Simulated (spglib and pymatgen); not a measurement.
BaGe$_{3}$ in P6₃/mmc

Space group P6₃/mmc (No. 194); a = b = 6.892 Å, c = 5.076 Å, α = β = 90.00°, γ = 120.00°

```csv
atom,site,symmetry,x,y,z
Ba,2d,-6m2,0.6667,0.3333,0.2500
Ge,6h,mm2,0.1254,0.2508,0.2500
```

Problem. What layers does a cut along (001) meet, and what is the surface unit cell?

Solution. Surface mesh 6.892 Å × 6.892 Å, angle 120.0°, area 41.13 Å². The stacking repeats (up to a lateral shift) every 5.076 Å. Layers (atoms within 0.1 Å grouped), per mesh:

```tsv
layer	height (Å)	atoms	gap to next (Å)
1	0.00	Ba Ge3	2.54
2	2.54	Ba Ge3	2.54
```

The structure is the DFT-relaxed one (GGA, GGA+U or r2SCAN) of Materials Project entry mp-1078234. By spglib and pymatgen, symprec 0.01 Å.
